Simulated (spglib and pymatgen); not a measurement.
**PrVGe₃: one structure**

An unreduced description of a crystal follows.

```
CELL_PARAMETERS angstrom
      3.11713     5.39903     0.00000
     -3.11713     5.39903     5.77359
      6.23426     0.00000     0.00000
ATOMIC_POSITIONS crystal
  Ge 0.48091 0.03308 0.33956
  Ge 0.88949 0.03308 0.93098
  Ge 0.58663 0.53308 0.03670
  Ge 0.48091 0.03308 0.93098
  Ge 0.17805 0.53308 0.03670
  Ge 0.58663 0.53308 0.62812
  Pr 0.95044 0.03308 0.40051
  Pr 0.11710 0.53308 0.56717
  V  0.53377 0.78308 0.48384
  V  0.03377 0.28308 0.98384
```

Task: Reduce this cell to its standard setting and name the space group.

Result: Hexagonal, point group 6/mmm, Pearson symbol hP10; the primitive cell holds 10 atoms. Sites, in one of the equivalent choices of origin:

Space group P6₃/mmc (No. 194); a = b = 6.234 Å, c = 5.774 Å, α = β = 90.00°, γ = 120.00°

```tsv
atom	site	symmetry	x	y	z
Pr	2c	-6m2	0.3333	0.6667	0.2500
V	2a	-3m.	0.0000	0.0000	0.0000
Ge	6h	mm2	0.3943	0.1971	0.2500
```

The structure is the DFT-relaxed one (GGA, GGA+U or r2SCAN) of Materials Project entry mp-978084. Worked out with spglib and pymatgen to 0.01 Å.
